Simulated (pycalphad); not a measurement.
CALPHAD calculation (pycalphad, COST 507 light-alloy database (1999)), 1 atm. The database dates from 1999; later assessments differ in places, in temperatures and in the compounds included. Phase fractions are per mole of atoms.

### Question
Give the equilibrium state of Al-0.2297Li-22.8Cu (wt.%) at 577 °C.

### Answer
LIQUID, fraction 0.814, with 0.24 Li, 26.6 Cu wt.%; FCC_A1, fraction 0.186, with 0.16 Li, 3.5 Cu wt.%.

### Question
Give the equilibrium state of Al-0.2297Li-22.8Cu (wt.%) at 377 °C.

### Answer
FCC_A1, fraction 0.672, with 0.18 Li, 1.2 Cu wt.%; ALCU_THETA, fraction 0.260, with no Li, 53.6 Cu wt.%; ALCULI_TB, fraction 0.068, with 1.5 Li, 54.8 Cu wt.%.

Database names, with the compositions (at.%) that they take in these runs: ALCU_THETA: Al 67 Cu 32; ALCULI_TB: Al 60 Cu 32 Li 8. FCC_A1 is fcc. An entry "none" or "no" means that the model of the phase leaves that element out.
